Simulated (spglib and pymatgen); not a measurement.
# PrBS3 in Pna2₁

Space group Pna2₁ (No. 33); a = 7.667 Å, b = 6.029 Å, c = 8.977 Å, α = β = γ = 90.00°

```
atom  site  symmetry       x       y       z
----  ----  --------  ------  ------  ------
Pr      4a         1  0.3858  0.4283  0.4330
B       4a         1  0.1464  0.4037  0.1046
S       4a         1  0.1729  0.1649  0.2265
S       4a         1  0.2038  0.1337  0.6354
S       4a         1  0.0019  0.4047  0.9464
```

The cell is strained by -3 % along [110]; perpendicular directions and fractional coordinates are kept.

Problem. Which space group has the crystal after this change?

Solution. Monoclinic, point group 2 (order 2, from 4), Pearson symbol mP20. (No energy is implied.) Sites in one of the equivalent settings:

Space group P2₁ (No. 4); a = 5.9606 Å, b = 8.9775 Å, c = 7.5261 Å, α = 90.00°, β = 91.70°, γ = 90.00°

```csv
atom,site,symmetry,x,y,z
Pr,2a,1,0.9283,0.4330,0.1142
Pr,2a,1,0.5717,0.4330,0.6142
B,2a,1,0.4037,0.6046,0.1464
B,2a,1,0.0963,0.6046,0.6464
S,2a,1,0.1649,0.7265,0.1729
S,2a,1,0.6649,0.2265,0.3271
S,2a,1,0.1337,0.1354,0.2038
S,2a,1,0.3663,0.1354,0.7038
S,2a,1,0.4046,0.4464,0.0019
S,2a,1,0.0954,0.4464,0.5019
```

The structure is the DFT-relaxed one (GGA, GGA+U or r2SCAN) of Materials Project entry mp-862754. Analysis: spglib and pymatgen, 0.01 Å.
